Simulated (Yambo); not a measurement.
Yambo run on ZnO (zinc blende, space group F-43m, No. 216). The wavefunctions come from this Quantum ESPRESSO step (LDA, PseudoDojo standard norm-conserving files, scalar-relativistic):

```
&CONTROL
  calculation = 'nscf'
  pseudo_dir = './pseudo'
  outdir = './out'
/
&SYSTEM
  ibrav = 0
  nat = 2
  ntyp = 2
  ecutwfc = 84.0
  ecutrho = 336.0
  occupations = 'fixed'
  force_symmorphic = .true.
  nbnd = 62
/
&ELECTRONS
  conv_thr = 2e-09
  diago_full_acc = .true.
  diago_thr_init = 1e-08
/
ATOMIC_SPECIES
O 15.9990 O.upf
Zn 65.3800 Zn.upf
CELL_PARAMETERS angstrom
  0.000000000000   2.243069727000   2.243069727000
  2.243069727000   0.000000000000   2.243069727000
  2.243069727000   2.243069727000   0.000000000000
ATOMIC_POSITIONS crystal
O   0.250000000000   0.250000000000   0.250000000000
Zn   0.000000000000   0.000000000000   0.000000000000
K_POINTS automatic
6 6 6 0 0 0
```

Yambo input:

```
rim_cut
gw0
dyson
el_el_corr
HF_and_locXC
ppa
em1d
RandQpts= 1000000
RandGvec= 1 Ry
EXXRLvcs= 84 Ry
VXCRLvcs= 336 Ry
Chimod= "HARTREE"
% BndsRnXp
 5 | 61 |
%
NGsBlkXp= 10 Ry
% LongDrXp
 1.0 | 1.0 | 1.0 |
%
PPAPntXp= 27.2114 eV
% GbndRnge
 1 | 61 |
%
GTermKind= "BG"
DysSolver= "n"
ExtendOut
% QPkrange
 1 | 1 | 13 | 14 |
 4 | 4 | 13 | 14 |
 13 | 13 | 13 | 14 |
%
```

k points by index: 1 = Γ, 4 = L, 13 = X.

Table of the .qp output:

```
#    K-point    Band    Eo [eV]    E [eV]    E-Eo [eV]    Vxc [eV]    Vnlxc [eV]    Sc|Eo [eV]    Sc|E [eV]    dSc/dw|Eo [eV]    Re(Z)    Im(Z)
#
    1    13    0.000000    -0.994902    -0.994902    -25.14614    -31.11467    4.699381    4.973625    -7.499885    0.783933    -0.001205
    1    14    0.766164    1.408623    0.642459    -13.44408    -9.360410    -3.308483    -3.441212    -5.621150    0.828792    -0.983108E-3
    4    13    -0.873560    -1.924611    -1.051050    -23.91697    -30.11377    4.853207    5.145754    -7.573002    0.782285    -0.001250
    4    14    5.608483    6.688728    1.080245    -13.50844    -7.785301    -4.424314    -4.642899    -5.505727    0.831716    -0.861157E-3
    13    13    -2.417941    -3.586867    -1.168926    -22.17212    -28.66139    4.985260    5.320340    -7.796032    0.777277    -0.004523
    13    14    5.181557    5.915951    0.734394    -13.14788    -8.361725    -3.906811    -4.051761    -5.370083    0.835179    -0.001046
```
(The two width columns are left out.) Convergence of these settings isn't established.

Geometry relaxed with LDA.

This is not the ordinary phase of the substance.
